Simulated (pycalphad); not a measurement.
An equivalent pycalphad script:

```python
from pycalphad import Database, equilibrium, calculate, variables as v
import numpy as np
db = Database('COST507.tdb')
comps = ['CU', 'MG', 'VA']
phases = ['CUMG2', 'FCC_A1', 'HCP_A3', 'LAVES_C15', 'LIQUID']
eq = equilibrium(db, comps, phases, {v.X('MG'): 0.2425, v.T: np.arange(1600, 349, -25), v.P: 101325, v.N: 1}, output=['HM', 'SM'])
```

Source of the numbers: pycalphad with the COST 507 light-alloy database (1999); pressure 1 atm. No gas phase is included, though pure Mg would boil below 1327 °C. These are 1990s assessments: newer ones move some temperatures and phases. Amounts are mole fractions of atoms. Diffusion is slow at the low end, where real alloys seldom reach equilibrium.

Results at three of the temperatures:

```
T = 1075.00 K, P = 101325 Pa, N = 1 mol of atoms
G = -61192 J/mol, H = 25831 J/mol, S = 80.95 J/(mol K)  (SER reference)
chemical potentials (J/mol): Cu -53892, Mg -83992
phase             fraction      x(Cu)      x(Mg)
LIQUID              1.0000     0.7575     0.2425
```

```
T = 800.00 K, P = 101325 Pa, N = 1 mol of atoms
G = -42474 J/mol, H = 5733 J/mol, S = 60.26 J/(mol K)  (SER reference)
chemical potentials (J/mol): Cu -34256, Mg -68146
phase             fraction      x(Cu)      x(Mg)
LAVES_C15           0.7120     0.6784     0.3216
FCC_A1              0.2880     0.9529     0.0471
```

```
T = 500.00 K, P = 101325 Pa, N = 1 mol of atoms
G = -26300 J/mol, H = -2867 J/mol, S = 46.87 J/(mol K)  (SER reference)
chemical potentials (J/mol): Cu -18059, Mg -52044
phase             fraction      x(Cu)      x(Mg)
LAVES_C15           0.7195     0.6685     0.3315
FCC_A1              0.2805     0.9859     0.0141
```

Changes of the phase set, refined by bisection:

```tsv
T (°C)	phases above	phases below
761.1	LIQUID	LAVES_C15 + LIQUID
725.4	LAVES_C15 + LIQUID	FCC_A1 + LAVES_C15
```

Database names, with the compositions (at.%) that they take in these runs: LAVES_C15: Cu 67-69 Mg 31-33. FCC_A1 is fcc.
